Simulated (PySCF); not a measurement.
Gas-phase reaction: SnI2 + 6 H = SnH4 + 2 HI

Method: PySCF energies (xtb for GFN2) plus ideal-gas RRHO corrections (1 bar). † marks an energy on the PBE0/def2-TZVP geometry and frequencies; other levels use their own. Open shells (unrestricted): H (multiplicity 2); the rest are closed-shell singlets. GFN2 has no spin-polarisation term. I, Sn: scalar-relativistic def2 core potential, no spin-orbit coupling. The harmonic model lacks anharmonicity and excited electronic states, which grow with temperature; levels with a mode under 35 cm⁻¹ are left out. Soft modes under 120 cm⁻¹ make the harmonic entropy rough for SnI2.

ΔH° and ΔS° at 298 K: BLYP/def2-TZVP† -1062 kJ, -392 J/K; GFN2-xTB -1201 kJ, -392 J/K; PBE0/def2-TZVP -1040 kJ, -392 J/K; r2SCAN/def2-TZVP† -1062 kJ, -392 J/K; ωB97M-V/def2-TZVP† -1100 kJ, -392 J/K.

With the heat capacities included, give log10 K (1 bar) at 600, 800, 1000, 1600, 2000 K from BLYP/def2-TZVP†, GFN2-xTB, PBE0/def2-TZVP, r2SCAN/def2-TZVP†, ωB97M-V/def2-TZVP†.


```csv
T (K),BLYP/def2-TZVP†,GFN2-xTB,PBE0/def2-TZVP,r2SCAN/def2-TZVP†,ωB97M-V/def2-TZVP†
600,71.4,83.4,69.4,71.3,74.6
800,47.7,56.8,46.3,47.7,50.2
1000,33.5,40.7,32.3,33.5,35.4
1600,11.9,16.4,11.2,11.9,13.1
2000,4.6,8.3,4.1,4.6,5.6
```
